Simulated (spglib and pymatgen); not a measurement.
## MnPSe$_{3}$ structure problem

The cell below is in an arbitrary setting: basis, origin, orientation and order of atoms are not standard.

```
CELL_PARAMETERS angstrom
     -6.94665    -2.82854    -2.25406
      1.70637    -1.68043     5.93455
      2.46466     7.30829     1.36075
ATOMIC_POSITIONS crystal
  Mn 0.79572 0.69379 0.54917
  Mn 0.12528 0.35857 0.88439
  P  0.56768 0.07977 0.16319
  P  0.35333 0.97259 0.27037
  Se 0.29593 0.11103 0.80572
  Se 0.95641 0.43724 0.46620
  Se 0.29886 0.27560 0.30163
  Se 0.62507 0.94133 0.62784
  Se 0.96459 0.61512 0.96736
  Se 0.62214 0.77676 0.13193
```

**Question.** What is the symmetry of this crystal? Give space group, standard cell and sites.

**Answer.** Trigonal, point group -3, Pearson symbol hR10; the primitive cell holds 10 atoms. Sites, in one of the equivalent choices of origin:

Space group R-3, hexagonal axes (No. 148); a = b = 6.3996 Å, c = 20.7165 Å, α = β = 90.00°, γ = 120.00°

```
atom  site  symmetry       x       y       z
----  ----  --------  ------  ------  ------
Mn      6c        3.  0.0000  0.0000  0.1676
P       6c        3.  0.0000  0.0000  0.4464
Se     18f         1  0.0044  0.3351  0.0845
```

The structure is the DFT-relaxed one (GGA, GGA+U or r2SCAN) of Materials Project entry mp-8695. Analysis: spglib and pymatgen, 0.01 Å.
